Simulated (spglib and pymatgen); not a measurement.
```cif
data_O10V4
_chemical_formula_sum 'V4 O10'
_space_group_name_H-M_alt 'Pmmn :1'
_space_group_IT_number 59
_space_group_name_Hall 'P 2 2ab -1ab'
_cell_length_a 3.63468
_cell_length_b 11.41933
_cell_length_c 6.32490
_cell_angle_alpha 90.000
_cell_angle_beta 90.000
_cell_angle_gamma 90.000
loop_
_space_group_symop_operation_xyz
  'x, y, z'
  '-x, -y, z'
  'x+1/2, -y+1/2, -z'
  '-x+1/2, y+1/2, -z'
  '-x+1/2, -y+1/2, -z'
  'x+1/2, y+1/2, -z'
  '-x, y, z'
  'x, -y, z'
loop_
_atom_site_label
_atom_site_type_symbol
_atom_site_symmetry_multiplicity
_atom_site_Wyckoff_symbol
_atom_site_fract_x
_atom_site_fract_y
_atom_site_fract_z
_atom_site_occupancy
V1 V 4 e 0.50000 0.35112 0.08398 1
O1 O 2 a 0.00000 0.00000 0.01512 1
O2 O 4 e 0.00000 0.13984 0.66306 1
O3 O 4 e 0.00000 0.31840 0.00864 1
```

Question: Describe the stacking of atomic layers parallel to (100) and the surface mesh of an ideal cut.

Answer: Surface mesh 6.325 Å × 11.419 Å, angle 90.0°, area 72.23 Å². The stacking repeats (up to a lateral shift) every 3.635 Å. Layers (atoms within 0.1 Å grouped), per mesh:

```csv
layer,height (Å),atoms,formal charge,gap to next (Å)
1,0.00,O5 V2,0,1.82
2,1.82,O5 V2,0,1.82
```

With formal charges V +5, O -2: every layer is neutral, Tasker type I (non-polar).

Coordinates from mp-754670 of the Materials Project (computed, not measured). Analysis: spglib and pymatgen, 0.01 Å.
